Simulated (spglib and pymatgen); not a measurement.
Space group P2₁/c (No. 14); a = 4.182 Å, b = 6.937 Å, c = 10.629 Å, α = γ = 90.00°, β = 106.44°

| atom | site | symmetry | x | y | z |
|---|---|---|---|---|---|
| Pr | 4e | 1 | 0.0876 | 0.1885 | 0.3586 |
| As | 4e | 1 | 0.7199 | 0.1227 | 0.0484 |
| As | 4e | 1 | 0.4644 | 0.3536 | 0.1688 |

### Question
Expand the sites to the full conventional cell.

### Answer
12 atoms, in fractional coordinates:

| atom | x | y | z |
|---|---|---|---|
| Pr | 0.0876 | 0.1885 | 0.3586 |
| Pr | 0.0876 | 0.3115 | 0.8586 |
| Pr | 0.9124 | 0.6885 | 0.1414 |
| Pr | 0.9124 | 0.8115 | 0.6414 |
| As | 0.2801 | 0.6227 | 0.4516 |
| As | 0.2801 | 0.8773 | 0.9516 |
| As | 0.7199 | 0.1227 | 0.0484 |
| As | 0.7199 | 0.3773 | 0.5484 |
| As | 0.4644 | 0.1464 | 0.6688 |
| As | 0.4644 | 0.3536 | 0.1688 |
| As | 0.5356 | 0.6464 | 0.8312 |
| As | 0.5356 | 0.8536 | 0.3312 |

Structure: Materials Project mp-1102408, relaxed with DFT. Worked out with spglib and pymatgen to 0.01 Å.
